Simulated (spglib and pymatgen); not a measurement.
```
CELL_PARAMETERS angstrom
      9.82314     0.00000     0.00000
      0.00000     7.37622     0.00000
      0.00000     0.00000    12.94976
ATOMIC_POSITIONS crystal
  Cs 0.36055 0.25000 0.09789
  Cs 0.63945 0.75000 0.90211
  Cs 0.13945 0.75000 0.59789
  Cs 0.86055 0.25000 0.40211
  Cs 0.02095 0.25000 0.82608
  Cs 0.97905 0.75000 0.17392
  Cs 0.47905 0.75000 0.32608
  Cs 0.52095 0.25000 0.67392
  Co 0.76513 0.25000 0.07788
  Co 0.23487 0.75000 0.92212
  Co 0.73487 0.75000 0.57788
  Co 0.26513 0.25000 0.42212
  Cl 0.99315 0.25000 0.09881
  Cl 0.00685 0.75000 0.90119
  Cl 0.50685 0.75000 0.59881
  Cl 0.49315 0.25000 0.40119
  Cl 0.68801 0.25000 0.91371
  Cl 0.31199 0.75000 0.08629
  Cl 0.81199 0.75000 0.41371
  Cl 0.18801 0.25000 0.58629
  Cl 0.67672 0.00156 0.15242
  Cl 0.32328 0.99844 0.84758
  Cl 0.82328 0.99844 0.65242
  Cl 0.17672 0.00156 0.34758
  Cl 0.17672 0.49844 0.34758
  Cl 0.82328 0.50156 0.65242
  Cl 0.32328 0.50156 0.84758
  Cl 0.67672 0.49844 0.15242
```

Find the space group, the conventional cell and the occupied Wyckoff positions.

Orthorhombic, point group mmm, Pearson symbol oP28; the primitive cell holds 28 atoms. Sites, in one of the equivalent choices of origin:

Space group Pnma (No. 62); a = 9.823 Å, b = 7.376 Å, c = 12.950 Å, α = β = γ = 90.00°

```tsv
atom	site	symmetry	x	y	z
Cs	4c	.m.	0.3605	0.2500	0.0979
Cs	4c	.m.	0.0209	0.2500	0.8261
Co	4c	.m.	0.2651	0.2500	0.4221
Cl	4c	.m.	0.4931	0.2500	0.4012
Cl	4c	.m.	0.1880	0.2500	0.5863
Cl	8d	1	0.1767	0.0016	0.3476
```

Structure: Materials Project mp-1193242, relaxed with DFT. (spglib and pymatgen; tolerance 0.01 Å.)
